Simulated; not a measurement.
# Moving the knobs of a GW run on HfIN (layers cut from the bulk crystal)

A base run on HfIN (layers cut from the bulk crystal), then changed inputs.

Calculated with an electronic-structure code; G0W0 on PBEsol, plane waves, PAW; PAW set soft_1.

**1. The structure**

The cell holds 12 atoms: 4 I, 4 Hf and 4 N. Cell: a = 3.639 Å, b = 3.639 Å, c = 57.100 Å, α = 90.0°, β = 90.0°, γ = 120.0°. It derives from HfIN. Regions: layer 1, 6 atoms (2 I, 2 Hf and 2 N); layer 2, 6 atoms (2 I, 2 Hf and 2 N). Vacuum lies along c.

Structure file:

```xyz
12
Lattice="3.6387 0.0000 0.0000 -1.8193 3.1512 0.0000 0.0000 0.0000 57.1000" Properties=species:S:1:pos:R:3
I     1.4934    1.2386   20.0634
Hf   -0.3259    2.2890   22.2352
N     3.3128    0.1882   22.6312
N    -0.3259    2.2890   24.3684
Hf    3.3128    0.1882   24.7641
I     1.4934    1.2386   26.9286
I     3.3128    0.1882   30.1714
Hf    1.4934    1.2386   32.3359
N    -0.3259    2.2890   32.7316
N     1.4934    1.2386   34.4688
Hf   -0.3259    2.2890   34.8648
I     3.3128    0.1882   37.0366
```

The structure was relaxed with PBEsol-D3(BJ). The runs that relaxed it are not among those shown. Spin-orbit coupling is left out unless a step names it. The Coulomb interaction is cut off across the vacuum.

**2. The base run: 6×6×1 mesh, 779 empty bands, screening to 65 eV, PAW set soft_1 files**

Now the one-shot GW correction: screening in the RPA, then the self-energy of the levels asked for. This step takes PAW set soft_1 files.

The input, input.yaml:

```yaml
crystal:
  lattice:
    - [3.6386753935, 0.0, 0.0]
    - [-1.8193376967, 3.1511853269, 0.0]
    - [0.0, 0.0, 57.1]
  atoms:
    - { symbol: I, position: [0.6069530733, 0.3930469267, 0.3513734926] }
    - { symbol: Hf, position: [0.27361974, 0.72638026, 0.3894079724] }
    - { symbol: "N", position: [0.9402864067, 0.0597135933, 0.3963439252] }
    - { symbol: "N", position: [0.27361974, 0.72638026, 0.4267666621] }
    - { symbol: Hf, position: [0.9402864067, 0.0597135933, 0.433697563] }
    - { symbol: I, position: [0.6069530733, 0.3930469267, 0.4716045583] }
    - { symbol: I, position: [0.9402864067, 0.0597135933, 0.5283954417] }
    - { symbol: Hf, position: [0.6069530733, 0.3930469267, 0.566302437] }
    - { symbol: "N", position: [0.27361974, 0.72638026, 0.5732333379] }
    - { symbol: "N", position: [0.6069530733, 0.3930469267, 0.6036560748] }
    - { symbol: Hf, position: [0.27361974, 0.72638026, 0.6105920276] }
    - { symbol: I, position: [0.9402864067, 0.0597135933, 0.6486265074] }
  periodic: [true, true, false]
kpoints:
  mp_grid: { grid: [6, 6, 1] }
hamiltonian:
  xc: pbesol
  pseudopotentials: { kind: paw, paw: { folder: soft_1 }, xc_functional: pbe }
scf:
  occupations: { method: fixed }
  convergence: { dr2_threshold: 1.0e-10 }
gw:
  n_empty_bands: 779
  ecut_chi: 65.0
  qp_bands: [v4, c4]
  qp_kpoints: band_edges
  screening: { model: contour_deformation }
```

Started as:

```
dft run input.yaml --threads 2 --pin off --max-ram 92160MiB --backend cuda --events-out ev --progress --plain --runs-dir out --devices 1 --max-vram 13GiB
```

Numbers of over 12 decimals in the logs are rounded to 6 here.

The program printed:

```text
GPUs: using 1 of 1 available (devices: 1).
Engine: dft, x86_64-unknown-linux-gnu
Pseudopotentials: kind: paw
Pseudopotential: I, paw, valence charge 17, recommended cutoff 420 eV (normal), soft_1/I.paw
Pseudopotential: Hf, paw, valence charge 26, recommended cutoff 420 eV (normal), soft_1/Hf.paw
Pseudopotential: N, paw, valence charge 5, recommended cutoff 420 eV (normal), soft_1/N.paw
Functional definition: PBEsol
  exchange = pbesol_x
  correlation = pbesol_c
device memory: the entry about to start is reckoned to put 4.4 GiB on a device that reports 60.7 GiB free (of which the cap on the GPU budget leaves the run 13.0 GiB)
GPU FFT provider: cuFFT
GPU libraries: cuBLAS 13.8.2, cuFFT 12.4.0, cuSOLVER 12.3.4
Crystal: 12 atoms, lattice volume = 654.717 Å³
Basis set: ecut = 420 eV, 12599 PW (Γ)
Bands: 116, of which v1, the nominal top of the filled ones, is band 96 counted from 1 (95 counted from 0)
Symmetry: 12 space group operations
Space group: P-3m1 (ITA 164), of the structure as read, at distance tolerance 8.7e-5 Å
k-points: 7 of 36
Non-local potential: I, projectors of the file, l = 0: 2, l = 1: 2, l = 2: 2, l = 3: 1
Non-local potential: Hf, projectors of the file, l = 0: 3, l = 1: 2, l = 2: 2, l = 3: 3
Non-local potential: N, projectors of the file, l = 0: 2, l = 1: 2, l = 2: 1
PAW form: soft (Blöchl's): semilocal exchange-correlation on the pseudo side does not see the compensation charge
PAW frozen core: I, regenerated for the run's functional, and the local potential with it (the file was generated under x = pbe(κ = 0.804, μ = 0.219515), c = pbe(β = 0.066725))
PAW frozen core: Hf, regenerated for the run's functional, and the local potential with it (the file was generated under x = pbe(κ = 0.804, μ = 0.219515), c = pbe(β = 0.066725))
PAW frozen core: N, regenerated for the run's functional, and the local potential with it (the file was generated under x = pbe(κ = 0.804, μ = 0.219515), c = pbe(β = 0.066725))
PAW one-centre angular grid: I, 590 points (default); XC on 64 Gauss nodes
PAW one-centre angular grid: Hf, 590 points (default); XC on 64 Gauss nodes
PAW one-centre angular grid: N, 110 points (default); XC on 64 Gauss nodes
Initial density: superposition of atomic densities (neutral atoms: chi_scale 0, normalization atom)
Initial wavefunctions: pseudopotential atomic-orbital guess
GPU buffer pool allocated for 240000 grid points (all kernels)
GPU transforms: local potential and band sums: pruned to the plane-wave sphere, on 25×25×384
Functional: x = pbesol(κ = 0.804, μ = 0.123457), c = pbesol(β = 0.046)
SCF iter   1: F=—  HF=-93669.540430 eV  |F-HF|=—  |Δ(HF+E_count)|=         —  Δρ=7.24e-2  dr2=5.54e1  ethr=3.10e-3  ⟨swp⟩=6.0  Hψ=3453  notcnv=0  defer=126
[...]
E_nonlocal   = 886.783608
  E_hartree    = 1163571.297271
  E_xc         = -1726.732218
  E_vxc        = -1767.579031  (∫ρ·V_xc dr)
  E_paw        = -49618.739638  (= ΣΔE_a)
  E_vpaw       = -1653.741462  (= ΣTr[D̂ρ^β])
  E_aug_tail   = -0.006443  (compensation charges beyond the density's cutoff)
  E_ewald      = 1122838.956923
  E_core_change = 6.765163  (= ΣΔE_core)
  E_smearing   = -0.000000  (= −TS)
  E_closure    = -0.000000  (closes the sum)
  Σ components = -93656.249231   (vs F -93656.249231, Δ=0.00e0)
--- Band table (eV; the first three rows and the last of 7) ---
  k-point 0: bands = [... 92 lower, -4.9513, -4.9513, -4.8911, -4.8911, -2.8162, -2.7362, -2.7325, -2.7325, ... 16 higher]
  k-point 1: bands = [... 92 lower, -5.6051, -5.5754, -5.4213, -5.3184, -2.5961, -2.5184, -2.4538, -2.4215, ... 16 higher]
  k-point 2: bands = [... 92 lower, -6.3029, -6.1619, -6.1357, -6.0210, -2.2985, -2.2226, -2.1858, -2.1483, ... 16 higher]
  k-point 6: bands = [... 92 lower, -7.2491, -7.1360, -6.2060, -6.2060, -4.0344, -4.0344, -2.7232, -2.7232, ... 16 higher]
  ° read free of the cell's end (the report's vacuum.weakly_bound_levels)
--- G₀W₀: contour deformation, 7 samples at zero and on the imaginary axis and 2 off it, 36 q-points, 779 empty bands' worth ---
  eigenvalues of the whole cell's RPA ε∞ on this k-mesh (on a slab, of 1 + 4πα/V) = 1.3001, 3.3941, 3.3941; static W/v taken at q = 0 is 0.403989
  gw.qp_kpoints: band_edges: 6 of 7 stored k-points solved, in 1 pass; an edge of the gap read off the rows below is read off those points alone
    valence top: of the k-points left out ik 4 came nearest to being solved in a further pass, in band 96 (counted from 1, as in the quasiparticle table): it holds the edge there only if its correction is more favourable than any solved in that band by at least 0.601 eV; those differ by 0.415 eV
    conduction bottom: of the k-points left out ik 4 came nearest to being solved in a further pass, in band 97 (counted from 1, as in the quasiparticle table): it holds the edge there only if its correction is more favourable than any solved in that band by at least 1.090 eV; those differ by 0.365 eV
    ik  band        ε_KS         Σx   Σc(E_QP)       V_xc       Z   E_QP_lin       E_QP  E_QP is
     0    93     -4.9513   -18.4721     1.6187   -16.3795  0.7881    -5.4284    -5.4252  root
     0    94     -4.9513   -18.4721     1.6187   -16.3795  0.7881    -5.4284    -5.4252  root
     0    95     -4.8911   -18.5461     1.6316   -16.4728  0.7916    -5.3354    -5.3328  root
     0    96     -4.8911   -18.5461     1.6316   -16.4728  0.7916    -5.3354    -5.3328  root
     0    97     -2.8162    -8.3439    -3.9101   -12.8013  0.8053    -2.2650    -2.2689  root
     0    98     -2.7362    -8.5039    -3.9133   -12.9876  0.8044    -2.1616    -2.1659  root
     0    99     -2.7325   -11.1413    -4.5831   -16.6638  0.7845    -1.7780    -1.7931  root
     0   100     -2.7325   -11.1413    -4.5831   -16.6638  0.7845    -1.7780    -1.7931  root
[...]
6    97     -4.0344   -11.4345    -3.6958   -15.9882  0.7923    -3.1663    -3.1766  root
     6    98     -4.0344   -11.4345    -3.6958   -15.9882  0.7923    -3.1663    -3.1766  root
     6    99     -2.7232   -10.5839    -4.4372   -15.9006  0.7886    -1.8297    -1.8438  root
     6   100     -2.7232   -10.5839    -4.4372   -15.9006  0.7886    -1.8297    -1.8438  root
[key lines of the parts left out:]
SCF converged after 18 iterations
Free energy (F): -93656.249231 eV
Fermi energy:    -4.891104 eV
```

Run time: 1.7 min. Hardware: 1 × NVIDIA H100 80GB HBM3 (shared by 6 runs) with 2 threads of AMD EPYC 7R13 (Zen 3), shared host; peak memory 3.6 GiB; 2.5 min of CPU time.

Numbers from this step:

```
bands summed                                 : 875
plane waves in the screening matrix          : 825
q-points in the mesh                         : 36
G0W0 gap on the mesh                         : 2.156 eV
k of the valence top                         : 0, 0, 0
k of the conduction bottom                   : 0.3333, 0.3333, 0
starting gap on the mesh                     : 0.8567 eV
Z at the valence top                         : 0.7916
Z at the conduction bottom                   : 0.7923
least direct G0W0 gap on the computed points : 3.064 eV
```

The gap on the mesh goes from 0.86 eV to 2.16 eV, a correction of +1.30 eV. Between the two edge states, bare exchange in place of the xc potential would open the gap by 6.63 eV, and correlation takes back 5.33 eV.

**3. Variant: all filled levels at the zone centre**

input.yaml: that of step 2 with these lines changed.

```diff
@@ -26,8 +26,7 @@
   occupations: { method: fixed }
-  convergence: { dr2_threshold: 1.0e-10 }
 gw:
-  n_empty_bands: 779
-  ecut_chi: 65.0
-  qp_bands: [v4, c4]
-  qp_kpoints: band_edges
+  n_empty_bands: 1486
+  ecut_chi: 100
+  qp_bands: [lowest, c2]
+  qp_kpoints: [[0, 0, 0]]
   screening: { model: contour_deformation }
```

The program printed:

```text
GPUs: using 1 of 1 available (devices: 1).
[...]
GPU FFT provider: cuFFT
GPU libraries: cuBLAS 13.8.2, cuFFT 12.4.0, cuSOLVER 12.3.4
Crystal: 12 atoms, lattice volume = 654.717 Å³
Basis set: ecut = 420 eV, 12599 PW (Γ)
Bands: 116, of which v1, the nominal top of the filled ones, is band 96 counted from 1 (95 counted from 0)
Symmetry: 12 space group operations
[...]
k-points: 7 of 36
[...]
GPU buffer pool allocated for 240000 grid points (all kernels)
[...]
SCF iter   1: F=—  HF=-93669.540430 eV  |F-HF|=—  |Δ(HF+E_count)|=         —  Δρ=7.24e-2  dr2=5.54e1  ethr=3.10e-3  ⟨swp⟩=6.0  Hψ=3453  notcnv=0  defer=126
[...]
SCF iter  14: F=-93656.249231 eV  HF=-93656.249231 eV  |F-HF|=1.94e-9  |Δ(HF+E_count)|=   2.31e-9  Δρ=1.10e-6  dr2=6.86e-9  ethr=5.21e-11  ⟨swp⟩=21.6  Hψ=5262  notcnv=0
SCF 1 converged in 14 iterations: F = -93656.249231 eV  dr2 = 6.86e-9
[...]
NSCF: frozen V_eff on 7 k-points
[...]
WARN: eigensolver did not converge (k=4): 2 band(s) unlocked after 6 eigensolves, warm-restarted (20 sweeps on the last) at ethr=3.55e-11 eV (storage-precision floor; scheduled 1.00e-12 eV) (lowest unlocked band 1585, counted from 0; max residual 2.49e-4 eV among the unlocked bands, 2.49e-4 eV over every band; other slots of this pass that fall short are told together in one closing line; warning suppressed until the next SCF loop or pass starts)
G₀W₀ screening: q 1/7
[... further progress lines ...]
SCF converged after 14 iterations
Free energy (F): -93656.249231 eV
[...]
0     5    -49.7461   -55.1268     8.8114   -43.1636  0.7190   -53.2278   -52.8979  root ?
     0     6    -49.7454   -55.1285     8.8123   -43.1657  0.7193   -53.2280   -52.8959  root ?
     0     7    -49.7332   -55.1409     8.8202   -43.1735  0.7251   -53.2504   -52.8804  root ?
     0     8    -49.7332   -55.1409     8.8202   -43.1735  0.7251   -53.2504   -52.8804  root ?
[...]
0    25    -35.8478   -37.4402     7.6195   -28.4700  0.7040   -37.2664   -37.1984  root
     0    26    -35.8478   -37.4402     7.6195   -28.4700  0.7040   -37.2664   -37.1984  root
     0    27    -35.5827   -37.7100     7.3279   -28.9976  0.7107   -37.0372   -36.9672  root
     0    28    -35.5827   -37.7100     7.3279   -28.9976  0.7107   -37.0372   -36.9672  root
     0    29    -35.5827   -37.7100     7.3279   -28.9976  0.7107   -37.0372   -36.9672  root
     0    30    -35.5827   -37.7100     7.3279   -28.9976  0.7107   -37.0372   -36.9672  root
     0    31    -35.5073   -37.7656     7.2708   -29.1181  0.7115   -36.9522   -36.8840  root
     0    32    -35.5073   -37.7656     7.2708   -29.1181  0.7115   -36.9522   -36.8840  root
[...]
0    69    -16.7386   -79.4240    12.4817   -63.6938  0.6933   -20.3063   -19.9872  root ?
     0    70    -16.7329   -79.0921    12.4405   -63.4200  0.6935   -20.2843   -19.9644  root ?
     0    71    -16.5759   -76.1504    12.1432   -60.9074  0.6990   -20.0022   -19.6757  root ?
     0    72    -16.5675   -75.8043    12.1093   -60.6218  0.6995   -19.9758   -19.6407  root ?
[...]
0    95     -4.8912   -18.5461     1.3715   -16.4728  0.7885    -5.5998    -5.5929  root
     0    96     -4.8912   -18.5461     1.3715   -16.4728  0.7885    -5.5998    -5.5929  root
     0    97     -2.8163    -8.3439    -3.9924   -12.8013  0.8032    -2.3485    -2.3513  root
     0    98     -2.7363    -8.5039    -4.0025   -12.9876  0.8023    -2.2521    -2.2551  root
[key lines of the parts left out:]
Fermi energy:    -4.891188 eV
```

It took 3.2 min on 1 × NVIDIA H100 80GB HBM3 (shared by 6 runs) with 2 threads; peak memory 6.5 GiB; 5.1 min of CPU time.

Absolute levels on the run's own zero. QP, by row, the first 40 of 98 rows:

| k index | band | KS (eV) | Sigma_x (eV) | Sigma_c (eV) | Vxc (eV) | Z | QP linearised (eV) | QP (eV) | source | doubts |
| --- | --- | --- | --- | --- | --- | --- | --- | --- | --- | --- |
| 0 | 1 | -66.93 | -49.56 | 14.08 | -35.18 | 0.5364 | -67.23 | -67.23 | root | z_under_floor |
| 0 | 2 | -66.93 | -49.56 | 14.08 | -35.18 | 0.5364 | -67.23 | -67.23 | root | z_under_floor |
| 0 | 3 | -66.9 | -49.58 | 14.05 | -35.22 | 0.5381 | -67.22 | -67.22 | root | z_under_floor |
| 0 | 4 | -66.9 | -49.58 | 14.05 | -35.22 | 0.5381 | -67.22 | -67.22 | root | z_under_floor |
| 0 | 5 | -49.75 | -55.13 | 8.811 | -43.16 | 0.719 | -53.23 | -52.9 | root | energies_apart |
| 0 | 6 | -49.75 | -55.13 | 8.812 | -43.17 | 0.7193 | -53.23 | -52.9 | root | energies_apart |
| 0 | 7 | -49.73 | -55.14 | 8.82 | -43.17 | 0.7251 | -53.25 | -52.88 | root | energies_apart |
| 0 | 8 | -49.73 | -55.14 | 8.82 | -43.17 | 0.7251 | -53.25 | -52.88 | root | energies_apart |
| 0 | 9 | -49.73 | -55.14 | 8.819 | -43.18 | 0.7251 | -53.25 | -52.88 | root | energies_apart |
| 0 | 10 | -49.73 | -55.14 | 8.819 | -43.18 | 0.7251 | -53.25 | -52.88 | root | energies_apart |
| 0 | 11 | -49.7 | -55.15 | 8.843 | -43.18 | 0.7149 | -53.16 | -52.83 | root | energies_apart |
| 0 | 12 | -49.7 | -55.15 | 8.843 | -43.18 | 0.7149 | -53.16 | -52.83 | root | energies_apart |
| 0 | 13 | -49.7 | -55.15 | 8.843 | -43.18 | 0.7149 | -53.16 | -52.83 | root | energies_apart |
| 0 | 14 | -49.7 | -55.15 | 8.843 | -43.18 | 0.7149 | -53.16 | -52.83 | root | energies_apart |
| 0 | 15 | -49.69 | -55.13 | 8.819 | -43.16 | 0.71 | -53.21 | -52.84 | root | energies_apart |
| 0 | 16 | -49.69 | -55.13 | 8.819 | -43.16 | 0.71 | -53.21 | -52.84 | root | energies_apart |
| 0 | 17 | -49.68 | -55.14 | 8.827 | -43.18 | 0.7174 | -53.24 | -52.82 | root | energies_apart |
| 0 | 18 | -49.68 | -55.14 | 8.827 | -43.18 | 0.7174 | -53.24 | -52.82 | root | energies_apart |
| 0 | 19 | -49.68 | -55.14 | 8.827 | -43.18 | 0.7174 | -53.24 | -52.82 | root | energies_apart |
| 0 | 20 | -49.68 | -55.14 | 8.827 | -43.18 | 0.7174 | -53.24 | -52.82 | root | energies_apart |
| 0 | 21 | -49.64 | -55.15 | 8.837 | -43.18 | 0.7064 | -53.13 | -52.78 | root | energies_apart |
| 0 | 22 | -49.64 | -55.15 | 8.837 | -43.18 | 0.7064 | -53.13 | -52.78 | root | energies_apart |
| 0 | 23 | -49.64 | -55.15 | 8.837 | -43.18 | 0.7064 | -53.13 | -52.78 | root | energies_apart |
| 0 | 24 | -49.64 | -55.15 | 8.837 | -43.18 | 0.7064 | -53.13 | -52.78 | root | energies_apart |
| 0 | 25 | -35.85 | -37.44 | 7.62 | -28.47 | 0.704 | -37.27 | -37.2 | root |  |
| 0 | 26 | -35.85 | -37.44 | 7.62 | -28.47 | 0.704 | -37.27 | -37.2 | root |  |
| 0 | 27 | -35.58 | -37.71 | 7.328 | -29 | 0.7107 | -37.04 | -36.97 | root |  |
| 0 | 28 | -35.58 | -37.71 | 7.328 | -29 | 0.7107 | -37.04 | -36.97 | root |  |
| 0 | 29 | -35.58 | -37.71 | 7.328 | -29 | 0.7107 | -37.04 | -36.97 | root |  |
| 0 | 30 | -35.58 | -37.71 | 7.328 | -29 | 0.7107 | -37.04 | -36.97 | root |  |
| 0 | 31 | -35.51 | -37.77 | 7.271 | -29.12 | 0.7115 | -36.95 | -36.88 | root |  |
| 0 | 32 | -35.51 | -37.77 | 7.271 | -29.12 | 0.7115 | -36.95 | -36.88 | root |  |
| 0 | 33 | -35.51 | -37.77 | 7.271 | -29.12 | 0.7115 | -36.95 | -36.88 | root |  |
| 0 | 34 | -35.51 | -37.77 | 7.271 | -29.12 | 0.7115 | -36.95 | -36.88 | root |  |
| 0 | 35 | -35.49 | -37.75 | 7.29 | -29.08 | 0.7112 | -36.94 | -36.87 | root |  |
| 0 | 36 | -35.49 | -37.75 | 7.29 | -29.08 | 0.7112 | -36.94 | -36.87 | root |  |
| 0 | 37 | -20.15 | -27.4 | 8.351 | -18.24 | 0.6447 | -20.99 | -20.96 | root |  |
| 0 | 38 | -20.13 | -27.52 | 8.373 | -18.33 | 0.6466 | -20.98 | -20.95 | root |  |
| 0 | 39 | -19.28 | -28.58 | 8.131 | -19.53 | 0.6677 | -20.24 | -20.2 | root |  |
| 0 | 40 | -19.24 | -29.21 | 8.273 | -20 | 0.6681 | -20.22 | -20.18 | root |  |

Against the base:

| setting | base | variant |
| --- | --- | --- |
| empty bands | 779 | 1486 |
| screening cutoff (eV) | 65.0 | 100 |
| levels asked | v4 to c4 | lowest to c2 |
| points asked | band edges | [[0, 0, 0]] |

**4. Outcome**

```yaml
base: 2.16 eV, 1.7 min
all_filled_levels_at_the_zone_centre: direct gap at the listed points 3.24 eV, 3.2 min
```

All filled levels at the zone centre: only the listed points were computed; the least direct gap there is 3.24 eV, with empty bands, screening cutoff, levels asked and points asked changed against the base. All runs here use a coarse mesh and modest cutoffs; they test settings and are not final values. The mesh in the plane is coarse for a sheet; gap and any exciton binding can still move on denser ones. The many-body steps are scalar-relativistic: spin-orbit coupling is not in them.

[Paths, hosts, dates, memory and timing lines, banners, echoed tables and standing remarks are left out of the program output.]

[Logs are printed without paths, hosts, clocks, repeated set-up lines and the standing remarks that a program may print on its own settings, such as how far it seeks lower states.]

[Runs of the session that timed out or met a known fault of the program may be left out.]

[Cells called generated may have been cut or substituted from an entry of the Crystallography Open Database or the Materials Project.]

[Hosts, paths, dates, database ids (printed as entryN), source tags and the programs' standing remarks are cut or masked in the printed files.]
